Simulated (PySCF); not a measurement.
Gas-phase reaction: 3 C2HF5 + C3H6 (cyclic) = 3 CH2FCF3 + 3 CHF

Energies from PySCF, thermal terms from the rigid-rotor harmonic-oscillator model, ideal gas at 1 bar. † marks an energy on the PBE0/def2-TZVP geometry and frequencies. CCSD(T) freezes the core. All species are closed-shell singlets. CHF: computed as isolated molecules; such fragments, hydroxides, amides, oligomers or adducts are transient or little studied in the gas. CCSD(T) isn't extrapolated to the basis-set limit.

PBE/def2-TZVP† gives ΔH°(298 K) = 1043 kJ.

Q: What do BLYP/def2-TZVP†, PBE0/def2-QZVP†, CCSD(T)/def2-SVP† give?

A: BLYP/def2-TZVP†: 928 kJ; PBE0/def2-QZVP†: 1065 kJ; CCSD(T)/def2-SVP†: 1021 kJ. For scale, ΔH°(298 K) is 1043 kJ at this level, 1003 kJ at ωB97M-V/def2-TZVP†, and runs from 879 to 1212 kJ over the 19 levels computed.
